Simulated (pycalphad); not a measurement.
CALPHAD calculation (pycalphad, COST 507 light-alloy database (1999)), 1 atm. The data set is of 1999 and partly superseded. Diffusion is slow at the low end, where real alloys seldom reach equilibrium.

Molar enthalpy of Y-72.45Cu (at.%) in equilibrium (SER reference):

```
T (°C)  H (kJ/mol)          phases
------  ----------  --------------
1727         45.06          liquid
1627         41.60          liquid
1527         38.14          liquid
1427         34.68          liquid
1327         31.23          liquid
1227         27.78          liquid
1127         24.35          liquid
1027         20.95          liquid
977          19.28          liquid
927          17.63          liquid
827           2.02  CU7Y2 + CU2Y_R
777           0.54  CU7Y2 + CU2Y_R
727          -0.94  CU7Y2 + CU2Y_R
627          -3.85  CU7Y2 + CU2Y_R
527          -6.71  CU7Y2 + CU2Y_R
427          -9.52  CU7Y2 + CU2Y_R
327         -12.27  CU7Y2 + CU2Y_R
227         -14.96  CU7Y2 + CU2Y_R
```

Cooling from 927 °C to 827 °C, across the freezing range, releases 15.6 kJ/mol, or 221 J/g. The slope is 33 J/(mol K) in the liquid and 30 J/(mol K) just below the solidus, where it includes any heat of precipitation. Liquidus 910 °C, solidus 875 °C. Changes were sought between steps of 50 K, so a narrower field can be missed.

Database names, with the compositions (at.%) that they take in these runs: CU7Y2: Cu 78 Y 22; CU2Y_R: Cu 67 Y 33.
